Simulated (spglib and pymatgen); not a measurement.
```cif
data_Br2V
_chemical_formula_sum 'V1 Br2'
_space_group_name_H-M_alt 'P-3m1'
_space_group_IT_number 164
_space_group_name_Hall '-P 3 2"'
_cell_length_a 3.82356
_cell_length_b 3.82356
_cell_length_c 6.41285
_cell_angle_alpha 90.000
_cell_angle_beta 90.000
_cell_angle_gamma 120.000
loop_
_atom_site_label
_atom_site_type_symbol
_atom_site_symmetry_multiplicity
_atom_site_Wyckoff_symbol
_atom_site_fract_x
_atom_site_fract_y
_atom_site_fract_z
_atom_site_occupancy
V1 V 1 a 0.00000 0.00000 0.00000 1
Br1 Br 2 d 0.33333 0.66667 0.22860 1
```

### Question
Compute the powder pattern for Co Kα radiation (λ = 1.79026 Å).

### Answer
Simulated powder pattern, Co Kα, λ = 1.79026 Å (kinematic, ideal powder, no thermal factors, no anomalous dispersion; the 30 strongest lines at most, above 1 %, up to 2θ = 90°):

```csv
2θ (°),d (Å),I/Imax (%),hkl
16.05,6.413,30,(0001)
31.37,3.311,3.1,(1 0 -1 0)
32.42,3.206,11,(0002)
35.42,2.942,100,(0 1 -1 1)+(1 0 -1 1)
45.73,2.303,41,(0 1 -1 2)+(1 0 -1 2)
55.84,1.912,29,(1 1 -2 0)
58.49,1.832,5.5,(1 1 -2 1)
59.79,1.796,24,(1 0 -1 3)+(0 1 -1 3)
66.07,1.642,9.3,(1 1 -2 2)
67.88,1.603,4.2,(0004)
67.89,1.603,15,(2 0 -2 1)+(0 2 -2 1)
74.96,1.471,9.4,(2 0 -2 2)+(0 2 -2 2)
76.68,1.443,3.0,(0 1 -1 4)+(1 0 -1 4)
86.29,1.309,9.1,(0 2 -2 3)+(2 0 -2 3)
88.52,1.283,1.4,(0005)
```

Coordinates from mp-971787 of the Materials Project (computed, not measured). Worked out with spglib and pymatgen to 0.01 Å.
